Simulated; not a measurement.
# InS4N: complex band structure, part 2 of 2

A new crystal, InS4N: structure, gap and complex bands. It is built by putting N for P in the InPS4 structure of space group I-4, with the volume rescaled by atomic radii. The parent structure comes from the Materials Project.

PBE DFT, plane waves, PAW files (the session's first sound run).

So far, gap on path (eV): step 3 (band edges) 0.995.

The structure was built from a prototype and need not be the compound's stable phase.

### Step 7. Band edges at another level, cutoff 500 eV

This step: r2SCAN DFT, plane waves, PAW files.

The edges again with r2SCAN, at the same atoms. Against that run the cutoff is 500 eV against 420.

Input file input.yaml:

```yaml
crystal:
  lattice:
    - [-2.8255601575, 2.8255601575, 3.5444283167]
    - [2.8255601575, -2.8255601575, 3.5444283167]
    - [2.8255601575, 2.8255601575, -3.5444283167]
  atoms:
    - { symbol: In, position: [0.0, 0.0, 0.0] }
    - { symbol: "N", position: [0.75, 0.25, 0.5] }
    - { symbol: S, position: [0.1366070207, 0.5214944701, 0.8753039773] }
    - { symbol: S, position: [0.6461904929, 0.2613030434, 0.1246960227] }
    - { symbol: S, position: [0.7386969566, 0.8633929793, 0.3848874494] }
    - { symbol: S, position: [0.4785055299, 0.3538095071, 0.6151125506] }
kpoints:
  mp_grid: { grid: [6, 6, 6] }
  band_path: { path: [VBM, CBM], npoints: 30 }
scf:
  occupations: { method: fixed }
hamiltonian:
  xc: r2scan
output:
  eigenvalues: true
```

Started as:

```console
$ dft run input.yaml --threads 2 --pin off --max-ram 4096MiB --backend cpu --events-out ev --progress --plain --runs-dir out
```

It took 40 s on 2 threads of Arm Neoverse V2, shared host; peak memory 0.58 GiB.

This step gave:

| Item | Value |
| --- | --- |
| free energy | -9618.3821 eV |
| Fermi energy | 6.423 eV |
| gap on the k-mesh | 1.302 eV |
| gap on path | 1.302 eV, by band count; negative where bands overlap |
| direct gap on path | 1.606 eV |

The electronic bands at the labelled points (eV, zero at the Fermi level (highest filled level under fixed occupations); v1 is the highest filled band, c1 the lowest empty one):

```
  point     v4     v3     v2     v1    c1    c2    c3    c4
    VBM  -1.88  -1.32  -0.39   0.00  2.26  3.03  4.00  4.20
halfway  -1.77  -1.24  -0.69  -0.29  1.85  2.90  3.92  4.29
    CBM  -1.67  -0.81  -0.63  -0.30  1.30  2.53  4.19  4.35
```

The searched edges give 1.30 eV, as on the mesh.

For the gap on path, step 3 gave 0.995 eV; this run, with r2SCAN and cutoff 500 eV, gives 1.30 eV.

### Step 8. Complex bands at another level, cutoff 500 eV

This step: r2SCAN DFT, plane waves, PAW files; complex bands by layer matching along the plane's normal.

The complex bands at that level, over its own gap, at (0, 0) and (-0.5, -0.5).

Input file input.yaml:

```yaml
crystal:
  lattice:
    - [5.651120315, 0.0, 0.0]
    - [0.0, 5.651120315, 0.0]
    - [2.825560158, 2.825560158, 3.544428317]
  atoms:
    - { symbol: In, position: [0.0, 0.0, 0.0] }
    - { symbol: "N", position: [0.75, 0.25, 0.5] }
    - { symbol: S, position: [0.7386969566, 0.3538095072, 0.7827975135] }
    - { symbol: S, position: [0.4785055299, 0.8633929793, 0.7827975136] }
    - { symbol: S, position: [0.6461904928, 0.5214944701, 0.2172024864] }
    - { symbol: S, position: [0.1366070207, 0.2613030434, 0.2172024864] }
kpoints:
  mp_grid: { grid: [6, 6, 6] }
scf:
  occupations: { method: fixed }
hamiltonian:
  xc: r2scan
output:
  eigenvalues: true
  transmission:
    leads: [[0, 0]]
    kpoints: [[0.0, 0.0], [-0.5, -0.5]]
    e_range: [-1.0, 2.3]
    de: 0.06
```

The job ended after 92 s (2 threads; peak memory 1.3 GiB).

This step gave:

* level to which the leads are filled: 0.6509 eV from the Fermi level
* decay constant at the filling level, zone centre: 0.2115 Å⁻¹
* decay constant at the filling level, slowest listed point: 0.2115 Å⁻¹

K parallel (0, 0); values up to 1.5 1/Å, a degenerate pair printed once or twice; energies at which all values exceed this have no row. Im kz of the slowest decaying states against energy, zero at the highest filled level on the SCF mesh:

```csv
energy (eV),decay 1 (Å⁻¹),decay 2 (Å⁻¹),decay 3 (Å⁻¹),decay 4 (Å⁻¹)
-1.000,0.0932,0.153,0.245,0.879
-0.820,0.186,0.265,0.857,1.15
-0.580,0.178,0.213,0.285,0.826
-0.400,0.225,0.275,0.296,0.801
-0.220,0.232,0.303,0.340,0.777
0.020,0.109,0.146,0.235,0.307
0.200,0.163,0.215,0.234,0.306
0.380,0.202,0.229,0.261,0.298
0.620,0.216,0.262,0.305,0.534
0.800,0.201,0.265,0.330,0.570
0.980,0.179,0.262,0.351,0.593
1.220,0.131,0.245,0.373,0.556
1.400,0.0479,0.214,0.386,0.531
1.580,0.248,0.397,0.508,0.717
1.820,0.113,0.268,0.408,0.481
2.000,0.0921,0.135,0.276,0.414
2.180,0.129,0.151,0.280,0.418
```

K parallel (-0.5, -0.5); values up to 1.5 1/Å, a degenerate pair printed once or twice; energies at which all values exceed this have no row. Table of Im kz of the slowest decaying states by energy, zero at the highest filled level on the SCF mesh:

| energy (eV) | decay 1 (Å⁻¹) | decay 2 (Å⁻¹) | decay 3 (Å⁻¹) | decay 4 (Å⁻¹) |
| --- | --- | --- | --- | --- |
| -1.00 | 0.125 | 0.282 | 0.829 | 0.907 |
| -0.88 | 0.0952 | 0.240 | 0.820 | 0.894 |
| -0.76 | 0.00529 | 0.179 | 0.810 | 0.881 |
| -0.58 | 0.0837 | 0.269 | 0.797 | 0.862 |
| -0.46 | 0.144 | 0.301 | 0.788 | 0.848 |
| -0.34 | 0.165 | 0.326 | 0.780 | 0.835 |
| -0.22 | 0.162 | 0.345 | 0.773 | 0.822 |
| -0.10 | 0.204 | 0.360 | 0.766 | 0.808 |
| 0.02 | 0.232 | 0.372 | 0.759 | 0.794 |
| 0.08 | 0.243 | 0.378 | 0.755 | 0.787 |
| 0.20 | 0.260 | 0.386 | 0.749 | 0.773 |
| 0.32 | 0.273 | 0.393 | 0.743 | 0.758 |
| 0.44 | 0.283 | 0.397 | 0.737 | 0.743 |
| 0.56 | 0.289 | 0.400 | 0.728 | 0.731 |
| 0.74 | 0.293 | 0.402 | 0.705 | 0.723 |
| 0.86 | 0.266 | 0.318 | 0.401 | 0.688 |
| 0.98 | 0.224 | 0.349 | 0.399 | 0.671 |
| 1.10 | 0.182 | 0.370 | 0.395 | 0.654 |
| 1.22 | 0.119 | 0.389 | 0.390 | 0.635 |
| 1.40 | 0.379 | 0.414 | 0.605 | 0.693 |
| 1.52 | 0.369 | 0.432 | 0.582 | 0.687 |
| 1.64 | 0.316 | 0.397 | 0.454 | 0.554 |
| 1.76 | 0.0445 | 0.272 | 0.411 | 0.500 |
| 1.88 | 0.141 | 0.225 | 0.417 | 0.496 |
| 2.06 | 0.124 | 0.202 | 0.420 | 0.488 |
| 2.18 | 0.227 | 0.420 | 0.482 | 0.653 |
| 2.30 | 0.246 | 0.417 | 0.476 | 0.646 |

At the listed wavevectors the last open channel is at -0.16 eV and the next at +1.34 eV on the grid. At +0.68 eV, the grid energy nearest the filling level (the middle of the gap on the SCF mesh), the slowest state at the listed wavevectors decays with κ = 0.211 Å⁻¹, its amplitude falling by e over 4.7 Å; the first such run, plane (001), gave 0.196 Å⁻¹.

### Step 9. The same cell, other settings

This step: PBE DFT, plane waves, PAW files; complex bands by layer matching along the plane's normal; changed: basis.ecutwfc = "520 ev", scf.max_iter = 50.

This run repeats an earlier one, its twin (the complex run, plane (001)), with two settings changed (scf.max_iter, basis.ecutwfc; files written aside). The setting was drawn as a possible misstep, on purpose. Where the input is shown as a difference, that is against the step before, not the twin.

input.yaml: that of step 8 with these lines changed.

```diff
@@ -16,4 +16,5 @@
   occupations: { method: fixed }
+  max_iter: 50
 hamiltonian:
-  xc: r2scan
+  xc: pbe
 output:
@@ -23,3 +24,5 @@
     kpoints: [[0.0, 0.0], [-0.5, -0.5]]
-    e_range: [-1.0, 2.3]
-    de: 0.06
+    e_range: [-1.0, 1.99]
+    de: 0.05
+basis:
+  ecutwfc: "520 ev"
```

It took 0.02 s on 2 threads; peak memory 0.023 GiB.

The run ended with an error.

The program's message: “Error: YAML parse error: error: line 28 column 12: unknown unit factor `ev` — a unit is read by its exact case: `eV` is a unit here, `ev` is not”

The change that led to it: basis.ecutwfc = "520 ev".

### Step 10. What came out

| Quantity | Value |
| --- | --- |
| band gap | 0.995 eV |
| least decay constant at mid-gap, normal to (001) | 0.196 Å⁻¹ |
| least decay constant at mid-gap, normal to (110) | 0.128 Å⁻¹ |
| least decay constant on a mesh, normal to (001) | 0.196 Å⁻¹ |
| least decay constant, r2SCAN | 0.211 Å⁻¹ |

With PBE, the slowest decay at the wavevectors tried is κ = 0.128 Å⁻¹, normal to (110). Through such a film the transmission near mid-gap falls as exp(−2κd), a factor of ten every 9.0 Å. The decay depends on direction: 1.5 times faster normal to (001). A free electron under a barrier of half the gap would need a mass of 0.12 mₑ to decay at this rate. With r2SCAN the gap goes from 0.995 to 1.30 eV and the decay constant, over the first 2 listed wavevectors, from 0.196 to 0.211 Å⁻¹. The compound is made up by substitution; its stability against other phases and against distortions of the cell's symmetry was not tested. A semilocal functional narrows gaps, so real decay constants are likely larger.

[Logs are printed without paths, hosts, clocks, repeated set-up lines and the standing remarks that a program may print on its own settings, such as how far it seeks lower states.]

[Hosts, paths, dates, database ids (printed as entryN), source tags and the programs' standing remarks are cut or masked in the printed files.]

[New means built here by substitution; the compound itself may be known and measured.]
